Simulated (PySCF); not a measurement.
Gas-phase reaction: SnH4 + 3 F ⇌ SnF3 + 4 H

Energies from PySCF, thermal terms from the rigid-rotor harmonic-oscillator model, ideal gas at 1 bar. † marks an energy on the PBE0/def2-TZVP geometry and frequencies; other levels use their own. MP2 and CCSD(T) freeze the core. Open shells (unrestricted): F (multiplicity 2), SnF3 (multiplicity 2), H (multiplicity 2); the rest are closed-shell singlets. Spin-orbit splitting is ignored; it lowers the true energy and changes the entropy of F. Sn: scalar-relativistic def2 core potential, no spin-orbit coupling. SnF3: computed as isolated molecules; such fragments, hydroxides, amides, oligomers or adducts are transient or little studied in the gas. MP2 isn't extrapolated to the basis-set limit. CCSD(T) isn't extrapolated to the basis-set limit.

```tsv
level	ΔH°(298 K), kJ
BLYP/def2-TZVP†	[?]
CCSD(T)/def2-TZVPP†	-170
MP2/def2-SVP†	-273
PBE/def2-SVP	[?]
LDA/def2-TZVP†	[?]
ωB97M-V/def2-TZVP†	-213
```

Task: Complete the blanks.

Result: 
- BLYP/def2-TZVP†, ΔH°(298 K), kJ: -274
- PBE/def2-SVP, ΔH°(298 K), kJ: -297
- LDA/def2-TZVP†, ΔH°(298 K), kJ: -384
